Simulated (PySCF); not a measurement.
Gas-phase reaction: SnH2 + HF ⇌ SnH3F

Energies from PySCF, thermal terms from the rigid-rotor harmonic-oscillator model, ideal gas at 1 bar. † marks an energy on the PBE0/def2-TZVP geometry and frequencies. MP2 and CCSD(T) freeze the core. All species are closed-shell singlets. B3LYP is the form with VWN-RPA correlation. Sn: scalar-relativistic def2 core potential, no spin-orbit coupling. SnH2, SnH3F: computed as isolated molecules; such fragments, hydroxides, amides, oligomers or adducts are transient or little studied in the gas. MP2 isn't extrapolated to the basis-set limit; its ΔH°(298 K) is -140.2 kJ in def2-SVP and -126.2 kJ in def2-TZVPP. CCSD(T) isn't extrapolated to the basis-set limit; its ΔH°(298 K) is -124.3 kJ in def2-SVP and -125.7 kJ in def2-TZVPP. The harmonic model lacks anharmonicity and excited electronic states, which grow with temperature; levels with a mode under 35 cm⁻¹ are left out.

ΔH° and ΔS° at 298 K: B3LYP/def2-TZVP† -119 kJ, -139 J/K; BLYP/def2-TZVP† -111 kJ, -139 J/K; CCSD(T)/def2-TZVPP† -126 kJ, -139 J/K; HF/def2-TZVP† -127 kJ, -139 J/K; MP2/def2-SVP† -140 kJ, -139 J/K.

Q: With the heat capacities included, give log10 K (1 bar) at 600, 1600, 1800, 2000, 2500 K from B3LYP/def2-TZVP†, BLYP/def2-TZVP†, CCSD(T)/def2-TZVPP†, HF/def2-TZVP†, MP2/def2-SVP†.

A: 
| T (K) | B3LYP/def2-TZVP† | BLYP/def2-TZVP† | CCSD(T)/def2-TZVPP† | HF/def2-TZVP† | MP2/def2-SVP† |
|---|---|---|---|---|---|
| 600 | 3.1 | 2.4 | 3.7 | 3.8 | 5.0 |
| 1600 | -3.2 | -3.4 | -2.9 | -2.9 | -2.5 |
| 1800 | -3.5 | -3.8 | -3.3 | -3.3 | -2.9 |
| 2000 | -3.8 | -4.0 | -3.7 | -3.6 | -3.3 |
| 2500 | -4.3 | -4.5 | -4.2 | -4.2 | -3.9 |
